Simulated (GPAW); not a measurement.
GPAW run on TiB2 (P6mm, 3 atoms in the cell): self-consistent single point.

Computed with PBE, GPAW PAW datasets PBE (gpaw-data 1.0.1) (plane waves; GPAW 25.7.0).

```
TiB2
1.0
    1.50743    -2.61094     0.00000
    1.50743     2.61094     0.00000
    0.00000     0.00000     3.21385
Ti B
1 2
Direct
  0.00000   0.00000   0.01556
  0.33333   0.66667   0.50000
  0.66667   0.33333   0.50000
```

Reference input (self-consistent single point, DFT PBE, plane waves, GPAW PAW datasets PBE (gpaw-data 1.0.1)): mode = pw; ecut = 900 eV; xc = PBE; kpts = 6 6 5; mesh shift (steps) = 0 0 0; occupations.name = fermi-dirac; occupations.width = 0.1 eV; nbands = -7; convergence.forces = 0.001 eV/Å; symmetry.symmorphic = false; symmetry.tolerance = 0.0005; maxiter = 100. This run's input differs from it in these lines:

```diff
@@ -17,3 +17,3 @@
             occupations={'name': 'fermi-dirac', 'width': 0.1},
-            nbands=-7,
+            nbands=9,
             convergence={'forces': 0.001},
```

The program printed (abridged):

```
     iter     time        total  log10-change:
                         energy   eigst   dens  force
iter:   1 --:--:--   -24.967358
iter:   2 --:--:--   -24.470384   -0.68  -1.04
iter:   3 --:--:--   -23.208988   +0.90  -1.08
iter:   4 --:--:--   -23.408531   +0.16  -1.72
iter:   5 --:--:--   -23.315484   -0.74  -1.74
   [... 9 lines left out ...]
iter:  15 --:--:--   -23.222665   -1.43  -2.26
iter:  16 --:--:--   -23.237249   -1.27  -3.06
iter:  17 --:--:--   -23.224893   -1.79  -2.36
iter:  18 --:--:--   -23.225506   -2.67  -3.09
iter:  19 --:--:--   -23.225723c  -2.82  -3.13
iter:  20 --:--:--   -23.226001c  -2.81  -3.14
   [... lines left out ...]
iter: 100 --:--:--   -23.227854c  -6.01  -5.15c

Did not converge!

Here are some tips:

1) Make sure the geometry and spin-state is physically sound.
2) Use less aggressive density mixing.
3) Solve the eigenvalue problem more accurately at each scf-step.
4) Use a smoother distribution function for the occupation numbers.
5) Try adding more empty states.
6) Use enough k-points.
7) Don't let your structure optimization algorithm take too large steps.
8) Solve the Poisson equation more accurately.
9) Better initial guess for the wave functions.

See details here:

    https://gpaw.readthedocs.io/documentation/convergence.html
Traceback (most recent call last):
   [... frames left out ...]
gpaw.KohnShamConvergenceError: Did not converge!  See text output for help.
```

The run ended unconverged after 100 iterations. 

The starting cell has typed, rounded lattice constants, without a prior relaxation at this level. Its lattice was rescaled by up to half a per cent. One atom was moved a little off its site on purpose.

Cost on one core of a shared machine: roughly 60 s.
